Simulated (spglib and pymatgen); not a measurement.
An unreduced description of a crystal follows.

```xyz
29
Lattice="5.3071 -5.3071 0.0000 0.0000 0.0000 -10.6142 0.0000 5.3071 5.3071" Properties=species:S:1:pos:R:3 pbc="T T T"
B      0.0521     3.3953    -3.1307
B      4.8890    -1.9118     2.1764
B      2.4705     0.9768    -3.1307
B      2.4705    -1.9118    -0.2421
B      2.4705    -1.9118    -6.0194
B      2.4705     0.5066     2.1764
Lu     5.1241    -4.5654    -0.4772
Lu     5.1241    -4.5654    -5.7843
Ni     1.2734    -0.7148    -7.2408
Ni     0.6812     3.3953     0.3870
Ni     1.2734     2.1982    -1.9336
Ni     2.4705     1.6059     0.3870
Ni     0.6812    -0.1225    -3.1307
Ni     1.2734     2.1982    -4.3278
Ni     0.6812     1.6059     2.1764
Ni     4.2599    -1.9118    -1.3414
Ni     1.2734    -0.7148    -9.6349
Ni     4.2599    -0.1225    -3.1307
Ni     0.6812     3.3953     3.9657
Ni     4.2599    -1.9118    -4.9201
Ni     3.6676    -0.7148    -7.2408
Ni     2.4705    -0.1225    -1.3414
Ni     3.6676    -0.7148     0.9793
Ni     2.4705     1.6059     3.9657
Ni     2.4705    -1.9118    -3.1307
Ni     2.4705    -0.1225    -4.9201
Ni     4.2599    -3.7012    -3.1307
Ni     3.6676    -3.1089    -7.2408
Ni     3.6676    -3.1089    -9.6349
```

Task: Reduce this cell to its standard setting and name the space group.

Result: Cubic, point group m-3m, Pearson symbol cF116; the primitive cell holds 29 atoms. Sites, in one of the equivalent choices of origin:

Space group Fm-3m (No. 225); a = 10.614 Å, b = 10.614 Å, c = 10.614 Å, α = 90.00°, β = 90.00°, γ = 90.00°

```
atom  site  symmetry       x       y       z
----  ----  --------  ------  ------  ------
Lu      8c      -43m  0.2500  0.2500  0.2500
Ni      4a      m-3m  0.0000  0.0000  0.0000
Ni     32f       .3m  0.3872  0.3872  0.3872
Ni     48h      m.m2  0.0000  0.1686  0.1686
B      24e      4m.m  0.0000  0.0000  0.2721
```

The structure is the DFT-relaxed one (GGA, GGA+U or r2SCAN) of Materials Project entry mp-1193129. By spglib and pymatgen, symprec 0.01 Å.
